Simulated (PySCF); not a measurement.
Gas-phase reaction: 5 F₂ + 4 C → 2 C₂F₅

Energies from PySCF, thermal terms from the rigid-rotor harmonic-oscillator model, ideal gas at 1 bar. † marks an energy on the PBE0/def2-TZVP geometry and frequencies; other levels use their own. MP2 freezes the core. 6-31G* has spherical d functions here. Open shells (unrestricted): C (multiplicity 3, electronic degeneracy 9), C₂F₅ (multiplicity 2); the rest are closed-shell singlets. Spin-orbit splitting is ignored; it lowers the true energy and changes the entropy of C. B3LYP is the form with VWN-RPA correlation. C₂F₅: computed as isolated molecules; such fragments, hydroxides, amides, oligomers or adducts are transient or little studied in the gas. MP2 isn't extrapolated to the basis-set limit; its ΔH°(298 K) is -4818.6 kJ in def2-SVP and -4798.8 kJ in def2-TZVPP. The harmonic model lacks anharmonicity and excited electronic states, which grow with temperature; levels with a mode under 35 cm⁻¹ are left out. Internal rotation in C₂F₅ is treated as a harmonic vibration of one conformer, which makes the entropy rough.

| level | ΔE electronic, kJ | ΔH°(298 K), kJ | ΔS°(298 K), J/K | ΔG°(1600 K), kJ |
|---|---|---|---|---|
| B3LYP/6-31G* | -4748 | -4681 | -957 | -3142 |
| B3LYP/def2-TZVP† | -4701 | -4635 | -961 | -3088 |
| HF/def2-TZVP† | -4353 | -4287 | -961 | -2740 |
| MP2/def2-SVP† | -4885 | -4819 | -961 | -3271 |
| PBE0/def2-SVP† | -5025 | -4959 | -961 | -3412 |
| LDA/def2-TZVP† | -5390 | -5324 | -961 | -3777 |
| ωB97M-V/def2-TZVP† | -4793 | -4727 | -961 | -3180 |
ΔH° is lowest at LDA/def2-TZVP† and highest at HF/def2-TZVP†. No reference value is set beside these.
